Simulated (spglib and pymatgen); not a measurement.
Space group I4/m (No. 87); a = b = 9.039 Å, c = 13.473 Å, α = β = γ = 90.00°

| atom | site | symmetry | x | y | z |
|---|---|---|---|---|---|
| La | 2a | 4/m.. | 0.0000 | 0.0000 | 0.0000 |
| Tl | 16i | 1 | 0.1515 | 0.3559 | 0.1587 |
| Tl | 2b | 4/m.. | 0.0000 | 0.0000 | 0.5000 |
| Te | 8h | m.. | 0.3281 | 0.1532 | 0.0000 |
| Te | 4e | 4.. | 0.0000 | 0.0000 | 0.2394 |

### Question
List all atoms of the conventional cell.

### Answer
32 atoms, in fractional coordinates:

```
atom       x       y       z
----  ------  ------  ------
La    0.0000  0.0000  0.0000
La    0.5000  0.5000  0.5000
Tl    0.1441  0.6515  0.3413
Tl    0.1441  0.6515  0.6587
Tl    0.1515  0.3559  0.1587
Tl    0.1515  0.3559  0.8413
Tl    0.3485  0.1441  0.3413
Tl    0.3485  0.1441  0.6587
Tl    0.3559  0.8485  0.1587
Tl    0.3559  0.8485  0.8413
Tl    0.6441  0.1515  0.1587
Tl    0.6441  0.1515  0.8413
Tl    0.6515  0.8559  0.3413
Tl    0.6515  0.8559  0.6587
Tl    0.8485  0.6441  0.1587
Tl    0.8485  0.6441  0.8413
Tl    0.8559  0.3485  0.3413
Tl    0.8559  0.3485  0.6587
Tl    0.0000  0.0000  0.5000
Tl    0.5000  0.5000  0.0000
Te    0.1532  0.6719  0.0000
Te    0.1719  0.3468  0.5000
Te    0.3281  0.1532  0.0000
Te    0.3468  0.8281  0.5000
Te    0.6532  0.1719  0.5000
Te    0.6719  0.8468  0.0000
Te    0.8281  0.6532  0.5000
Te    0.8468  0.3281  0.0000
Te    0.0000  0.0000  0.2394
Te    0.0000  0.0000  0.7606
Te    0.5000  0.5000  0.2606
Te    0.5000  0.5000  0.7394
```

Coordinates from mp-1223306 of the Materials Project (computed, not measured). By spglib and pymatgen, symprec 0.01 Å.
